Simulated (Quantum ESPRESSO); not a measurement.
```yaml
crystal:
  lattice:
    - [3.86348, 0.00000, 0.00000]
    - [-1.93174, 3.34587, 0.00000]
    - [0.00000, 0.00000, 6.34144]
  atoms:
    - { symbol: Al, position: [0.33333, 0.66667, 0.00007] }
    - { symbol: Al, position: [0.66667, 0.33333, 0.50007] }
    - { symbol: P, position: [0.33333, 0.66667, 0.38124] }
    - { symbol: P, position: [0.66667, 0.33333, 0.88124] }
```
The cell was made here from a computed Materials Project entry: P3 and its equivalents moved by 0.04 Å along (0.00, 0.00, 1.00), space group kept. The parent is AlP in P6₃mc; whether this form has been observed was not checked. Stability against distortions was not tested.

A lattice sum over point charges, one formal value an element (Al +3, P -3), with no Sternheimer factor, costs far less than a self-consistent run. Taken along the main axis of each site's self-consistent tensor, it gives:

```csv
site,"V along that axis, point charges (a.u.)"
"Al (atoms 1, 2)",0.005
"P (atoms 3, 4)",-0.005
```

Q: How do the values of the PAW reconstruction of the field gradient on a scalar-relativistic PBE ground state (a modified build of Quantum ESPRESSO, JTH datasets) compare?

A: 
```
site  Vzz, PAW (a.u.)  PAW over point charges
----  ---------------  ----------------------
Al              0.071                      14
P               0.042                    -8.4
```
Along that axis the sign differs on P.  Cores are frozen. Against all-electron runs on small test molecules, this scheme's |Vzz| missed by −7 % on Al. P had no test against all-electron runs.
